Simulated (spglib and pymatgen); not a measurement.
Space group Fm-3m (No. 225); a = 6.3348 Å, b = 6.3348 Å, c = 6.3348 Å, α = 90.00°, β = 90.00°, γ = 90.00°

```csv
atom,site,symmetry,x,y,z
Tb,4a,m-3m,0.0000,0.0000,0.0000
Bi,4b,m-3m,0.5000,0.5000,0.5000
```

### Question
What layers does a cut along (110) meet, and what is the surface unit cell?

### Answer
Surface mesh 4.479 Å × 6.335 Å, angle 90.0°, area 28.38 Å². The stacking repeats (up to a lateral shift) every 2.240 Å. Layers (atoms within 0.1 Å grouped), per mesh:

```tsv
layer	height (Å)	atoms	gap to next (Å)
1	0.00	Bi Tb	2.24
```

The structure is the DFT-relaxed one (GGA, GGA+U or r2SCAN) of Materials Project entry mp-22921. By spglib and pymatgen, symprec 0.01 Å.
